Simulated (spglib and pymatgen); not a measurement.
```cif
data_Bi4Ho4
_chemical_formula_sum 'Ho4 Bi4'
_space_group_name_H-M_alt 'Fm-3m'
_space_group_IT_number 225
_space_group_name_Hall '-F 4 2 3'
_cell_length_a 6.28579
_cell_length_b 6.28579
_cell_length_c 6.28579
_cell_angle_alpha 90.000
_cell_angle_beta 90.000
_cell_angle_gamma 90.000
loop_
_atom_site_label
_atom_site_type_symbol
_atom_site_symmetry_multiplicity
_atom_site_Wyckoff_symbol
_atom_site_fract_x
_atom_site_fract_y
_atom_site_fract_z
_atom_site_occupancy
Ho1 Ho 4 a 0.00000 0.00000 0.00000 1
Bi1 Bi 4 b 0.50000 0.50000 0.50000 1
```

How many optical modes are there at Γ, of which symmetry, and which show in IR and Raman spectra?

Point group m-3m, 2 atoms in the primitive cell, 6 modes. Γ = 2T1u. Acoustic: T1u. IR active: T1u. Raman active: none. Silent: none. (Labels as in phonopy's character tables, standard setting.)

Coordinates from mp-22866 of the Materials Project (computed, not measured). (spglib and pymatgen; tolerance 0.01 Å.)
